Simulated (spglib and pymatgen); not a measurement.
## Li4Nd3Ge4 in Immm

Space group Immm (No. 71); a = 4.4418 Å, b = 6.8544 Å, c = 14.7655 Å, α = β = γ = 90.00°

| atom | site | symmetry | x | y | z |
|---|---|---|---|---|---|
| Li | 8l | m.. | 0.0000 | 0.3082 | 0.3285 |
| Nd | 2a | mmm | 0.0000 | 0.0000 | 0.0000 |
| Nd | 4j | mm2 | 0.0000 | 0.5000 | 0.1308 |
| Ge | 4h | m2m | 0.0000 | 0.1853 | 0.5000 |
| Ge | 4i | mm2 | 0.0000 | 0.0000 | 0.2130 |

In the conventional cell, repeated periodically, the Ge atom at (0.0000, 0.0000, 0.2130) of the first cell is replaced by Sc; no atom relaxes.

Problem. Give the symmetry of the changed crystal and its independent sites.

Solution. Orthorhombic, point group mm2 (order 4, from 8), Pearson symbol oP22. Geometry alone; nothing is said of energy. Sites in one of the equivalent settings:

Space group Pmm2 (No. 25); a = 4.442 Å, b = 6.854 Å, c = 14.766 Å, α = β = γ = 90.00°

| atom | site | symmetry | x | y | z |
|---|---|---|---|---|---|
| Li | 2g | m.. | 0.0000 | 0.3082 | 0.6715 |
| Li | 2h | m.. | 0.5000 | 0.1918 | 0.8285 |
| Nd | 1a | mm2 | 0.0000 | 0.0000 | 0.0000 |
| Nd | 1c | mm2 | 0.5000 | 0.0000 | 0.6308 |
| Nd | 1b | mm2 | 0.0000 | 0.5000 | 0.8692 |
| Ge | 2h | m.. | 0.5000 | 0.3147 | 0.0000 |
| Ge | 1a | mm2 | 0.0000 | 0.0000 | 0.7870 |
| Ge | 1d | mm2 | 0.5000 | 0.5000 | 0.7130 |
| Li | 2h | m.. | 0.5000 | 0.1918 | 0.1715 |
| Li | 2g | m.. | 0.0000 | 0.3082 | 0.3285 |
| Nd | 1d | mm2 | 0.5000 | 0.5000 | 0.5000 |
| Nd | 1b | mm2 | 0.0000 | 0.5000 | 0.1308 |
| Nd | 1c | mm2 | 0.5000 | 0.0000 | 0.3692 |
| Ge | 2g | m.. | 0.0000 | 0.1853 | 0.5000 |
| Ge | 1d | mm2 | 0.5000 | 0.5000 | 0.2870 |
| Sc | 1a | mm2 | 0.0000 | 0.0000 | 0.2130 |

Structure: Materials Project mp-1102842, relaxed with DFT. Analysis: spglib and pymatgen, 0.01 Å.
